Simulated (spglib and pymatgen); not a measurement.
Space group R-3m, hexagonal axes (No. 166); a = b = 4.2579 Å, c = 23.1654 Å, α = β = 90.00°, γ = 120.00°

```tsv
atom	site	symmetry	x	y	z
Sm	3a	-3m	0.0000	0.0000	0.0000
Tl	3b	-3m	0.0000	0.0000	0.5000
Se	6c	3m	0.0000	0.0000	0.2637
```

All Sm atoms are moved by 0.15 Å along [001], the rest is kept.

**Question.** What space group results, and how do the sites split?

**Answer.** Trigonal, point group 3m (order 6, from 12), Pearson symbol hR4. (No energy is implied.) Sites in one of the equivalent settings:

Space group R3m, hexagonal axes (No. 160); a = b = 4.258 Å, c = 23.165 Å, α = β = 90.00°, γ = 120.00°

```
atom  site  symmetry       x       y       z
----  ----  --------  ------  ------  ------
Sm      3a        3m  0.0000  0.0000  0.0065
Tl      3a        3m  0.0000  0.0000  0.5000
Se      3a        3m  0.0000  0.0000  0.7363
Se      3a        3m  0.0000  0.0000  0.2637
```

Structure: Materials Project mp-999137, relaxed with DFT. Worked out with spglib and pymatgen to 0.01 Å.
